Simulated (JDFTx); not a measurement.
An input for a modified build of JDFTx (Co(100), linear PCM (GLSSA13), water, 1 M NaF; bohr, hartree) and the course of its log:

```
lattice \
  4.6946188891 0.0000000000 0.0000000000 \
  0.0000000000 4.6946188891 0.0000000000 \
  0.0000000000 0.0000000000 43.4637008664
coords-type Lattice
ion Co 0.0000000000 0.0000000000 -0.1527526090 0
ion Co 0.5000000000 0.5000000000 -0.0763763040 0
ion Co 0.0000000000 0.0000000000 0.0000000000 0
ion Co 0.5000000000 0.5000000000 0.0763763040 0
ion Co 0.0000000000 0.0000000000 0.1527526090 0
ion-species pseudo/co_pbe_v1.2.upf
elec-cutoff 20 100
elec-ex-corr gga-PBE
coulomb-interaction Slab 001
coulomb-truncation-embed 0 0 0
kpoint-folding 10 10 1
elec-smearing Fermi 0.004
elec-n-bands 58
spintype z-spin
elec-initial-magnetization 8.5 no
initial-magnetic-moments Co 1.7 1.7 1.7 1.7 1.7
elec-initial-charge -0.0616
electronic-scf nIterations 100 energyDiffThreshold 1e-08 mixFraction 0.3
fluid LinearPCM
pcm-variant GLSSA13
fluid-solvent H2O
fluid-cation Na+ 1
fluid-anion F- 1
fluid-minimize nIterations 400 knormThreshold 1e-11
wavefunction read f0.wfns
elec-initial-eigenvals f0.eigenvals
fluid-initial-state f0.fluidState
dump-name f0_q0.$VAR
dump End State Ecomponents EigStats BandEigs Forces ElecDensity IonicPositions Fillings Kpoints Dtot FluidDebug BoundCharge FluidDensity
```

```
[one cycle in 5 is shown, and the last three; fluid-solver lines are left out]
	FillingsUpdate:  mu: -0.243314274  nElectrons: 84.938400  magneticMoment: [ Abs: 9.62204  Tot: +8.85208 ]
SCF: Cycle:  0   F: -741.675613633735793   dF: +1.744e+00   |Residual|: 5.959e-01   |deigs|: 2.767e-03
	FillingsUpdate:  mu: -0.210271725  nElectrons: 84.938400  magneticMoment: [ Abs: 9.47225  Tot: +8.79640 ]
SCF: Cycle:  5   F: -743.397221692974313   dF: -6.046e-03   |Residual|: 1.240e-01   |deigs|: 5.397e-03
	FillingsUpdate:  mu: -0.180103297  nElectrons: 84.938400  magneticMoment: [ Abs: 9.57381  Tot: +8.81701 ]
SCF: Cycle: 10   F: -743.421278690995223   dF: -3.205e-04   |Residual|: 5.649e-03   |deigs|: 5.177e-03
	FillingsUpdate:  mu: -0.172134016  nElectrons: 84.938400  magneticMoment: [ Abs: 9.60580  Tot: +8.83112 ]
SCF: Cycle: 15   F: -743.421466834295188   dF: -2.710e-05   |Residual|: 2.222e-03   |deigs|: 6.520e-04
	FillingsUpdate:  mu: -0.173892921  nElectrons: 84.938400  magneticMoment: [ Abs: 9.60252  Tot: +8.84063 ]
SCF: Cycle: 20   F: -743.421479778367143   dF: -5.033e-07   |Residual|: 4.258e-04   |deigs|: 1.175e-03
	FillingsUpdate:  mu: -0.173374631  nElectrons: 84.938400  magneticMoment: [ Abs: 9.60170  Tot: +8.84237 ]
SCF: Cycle: 25   F: -743.421482870911177   dF: -8.095e-08   |Residual|: 1.286e-04   |deigs|: 2.300e-04
	FillingsUpdate:  mu: -0.173532979  nElectrons: 84.938400  magneticMoment: [ Abs: 9.60123  Tot: +8.84149 ]
SCF: Cycle: 30   F: -743.421482757876674   dF: +5.880e-08   |Residual|: 2.642e-04   |deigs|: 1.962e-04
	FillingsUpdate:  mu: -0.173509497  nElectrons: 84.938400  magneticMoment: [ Abs: 9.60128  Tot: +8.84110 ]
SCF: Cycle: 35   F: -743.421482983322903   dF: -2.671e-08   |Residual|: 4.298e-05   |deigs|: 2.336e-05
	FillingsUpdate:  mu: -0.173483497  nElectrons: 84.938400  magneticMoment: [ Abs: 9.60130  Tot: +8.84109 ]
SCF: Cycle: 40   F: -743.421482932654840   dF: +5.511e-08   |Residual|: 1.322e-04   |deigs|: 7.169e-05
	FillingsUpdate:  mu: -0.173500289  nElectrons: 84.938400  magneticMoment: [ Abs: 9.60131  Tot: +8.84113 ]
SCF: Cycle: 45   F: -743.421482992192978   dF: -3.347e-08   |Residual|: 3.681e-05   |deigs|: 4.278e-05
	FillingsUpdate:  mu: -0.173502166  nElectrons: 84.938400  magneticMoment: [ Abs: 9.60133  Tot: +8.84109 ]
SCF: Cycle: 50   F: -743.421482967861380   dF: +6.810e-09   |Residual|: 9.729e-05   |deigs|: 4.721e-05
	FillingsUpdate:  mu: -0.173503759  nElectrons: 84.938400  magneticMoment: [ Abs: 9.60133  Tot: +8.84108 ]
SCF: Cycle: 55   F: -743.421482973246157   dF: -5.798e-08   |Residual|: 1.038e-04   |deigs|: 2.742e-05
	FillingsUpdate:  mu: -0.173496664  nElectrons: 84.938400  magneticMoment: [ Abs: 9.60132  Tot: +8.84108 ]
SCF: Cycle: 60   F: -743.421482922859923   dF: +1.194e-08   |Residual|: 1.593e-04   |deigs|: 1.290e-05
	FillingsUpdate:  mu: -0.173507724  nElectrons: 84.938400  magneticMoment: [ Abs: 9.60134  Tot: +8.84108 ]
SCF: Cycle: 65   F: -743.421482987192121   dF: -5.081e-09   |Residual|: 6.512e-05   |deigs|: 4.767e-06
	FillingsUpdate:  mu: -0.173514903  nElectrons: 84.938400  magneticMoment: [ Abs: 9.60133  Tot: +8.84108 ]
SCF: Cycle: 70   F: -743.421482904121603   dF: +7.275e-08   |Residual|: 1.796e-04   |deigs|: 1.263e-05
	FillingsUpdate:  mu: -0.173489987  nElectrons: 84.938400  magneticMoment: [ Abs: 9.60132  Tot: +8.84108 ]
SCF: Cycle: 75   F: -743.421482972247645   dF: +4.832e-10   |Residual|: 1.271e-04   |deigs|: 1.706e-05
	FillingsUpdate:  mu: -0.173492730  nElectrons: 84.938400  magneticMoment: [ Abs: 9.60132  Tot: +8.84108 ]
SCF: Cycle: 80   F: -743.421482953821965   dF: +3.255e-08   |Residual|: 1.428e-04   |deigs|: 3.313e-05
	FillingsUpdate:  mu: -0.173490793  nElectrons: 84.938400  magneticMoment: [ Abs: 9.60132  Tot: +8.84109 ]
SCF: Cycle: 85   F: -743.421482940476722   dF: +3.297e-08   |Residual|: 1.669e-04   |deigs|: 2.143e-05
	FillingsUpdate:  mu: -0.173499642  nElectrons: 84.938400  magneticMoment: [ Abs: 9.60132  Tot: +8.84108 ]
SCF: Cycle: 90   F: -743.421482938159215   dF: +3.371e-08   |Residual|: 1.390e-04   |deigs|: 2.763e-05
	FillingsUpdate:  mu: -0.173502791  nElectrons: 84.938400  magneticMoment: [ Abs: 9.60132  Tot: +8.84109 ]
SCF: Cycle: 95   F: -743.421482980698897   dF: -7.135e-09   |Residual|: 6.764e-05   |deigs|: 1.190e-05
	FillingsUpdate:  mu: -0.173482886  nElectrons: 84.938400  magneticMoment: [ Abs: 9.60132  Tot: +8.84110 ]
SCF: Cycle: 97   F: -743.421482838570910   dF: +1.395e-07   |Residual|: 1.879e-04   |deigs|: 6.069e-05
	FillingsUpdate:  mu: -0.173506693  nElectrons: 84.938400  magneticMoment: [ Abs: 9.60132  Tot: +8.84108 ]
SCF: Cycle: 98   F: -743.421482951722510   dF: -1.132e-07   |Residual|: 1.123e-04   |deigs|: 3.473e-05
	FillingsUpdate:  mu: -0.173503011  nElectrons: 84.938400  magneticMoment: [ Abs: 9.60132  Tot: +8.84109 ]
SCF: Cycle: 99   F: -743.421482962417940   dF: -1.070e-08   |Residual|: 9.361e-05   |deigs|: 1.021e-05
SCF: None of the convergence criteria satisfied after 100 iterations.
IonicMinimize: Iter:   0  F: -743.421482962417940  |grad|_K:  0.000e+00
IonicMinimize: Converged (|grad|_K<1.000000e-04).
```

This run gave no converged result. The loop ran out of cycles short of its threshold. It has stalled and not diverged: the last ten energies span 1e-07 Ha, so the total is near its end, but levels, forces and charges aren't shown converged.
